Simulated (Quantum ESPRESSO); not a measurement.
Field gradients of SiO$_{2}$ from PBE PAW (JTH datasets; density from pw.x of a modified build of Quantum ESPRESSO, gradients reconstructed from it by a script), 22.5 Ha, k-mesh 5×5×3 through Γ:

```
CELL_PARAMETERS angstrom
      2.50270    -4.53170     0.00000
      2.50270     4.53170     0.00000
      0.00000     0.00000     8.18727
ATOMIC_POSITIONS crystal
  Si 0.42524 0.75950 0.56264
  Si 0.57476 0.24050 0.06264
  Si 0.75950 0.42524 0.43736
  Si 0.24050 0.57476 0.93736
  O  0.12525 0.64033 0.45157
  O  0.87475 0.35967 0.95157
  O  0.64033 0.12525 0.54843
  O  0.35967 0.87475 0.04843
  O  0.67027 0.32973 0.25000
  O  0.32973 0.67027 0.75000
  O  0.38920 0.38920 0.00000
  O  0.61080 0.61080 0.50000
```
The geometry is a computed Materials Project entry, not a measured one. It is SiO2 in C222₁; whether this form has been observed was not checked. Stability against distortions was not tested. Forces on the atoms reach 0.14 eV/Å at this level.

Vzz is the sum of three terms, each taken along its main axis: the smooth valence density, the ions (nucleus and frozen core) with the augmentation charges of all other spheres, and the all-electron minus smooth density in the atom's own sphere. The split hangs on the datasets.  Cores are frozen. Against all-electron runs on small test molecules, this scheme's |Vzz| missed by −6 % on Si, −2 to +6 % on O.

| site | smooth valence density | ions and other spheres | own sphere | Vzz (a.u.) |
|---|---|---|---|---|
| Si (atoms 1, 2, 3, 4) | 0.009 | -0.003 | [?] | [?] |
| O1 (atoms 5, 6, 7, 8) | -0.437 | 0.686 | [?] | [?] |
| O2 (atoms 9, 10) | -0.511 | 0.783 | [?] | [?] |
| O3 (atoms 11, 12) | -0.532 | 0.803 | [?] | [?] |

Q: Complete the blanks.

A: 
- Si (atoms 1, 2, 3, 4), own sphere: 0.042
- Si (atoms 1, 2, 3, 4), Vzz (a.u.): 0.049
- O1 (atoms 5, 6, 7, 8), own sphere: 0.700
- O1 (atoms 5, 6, 7, 8), Vzz (a.u.): 0.948
- O2 (atoms 9, 10), own sphere: 0.745
- O2 (atoms 9, 10), Vzz (a.u.): 1.016
- O3 (atoms 11, 12), own sphere: 0.742
- O3 (atoms 11, 12), Vzz (a.u.): 1.013
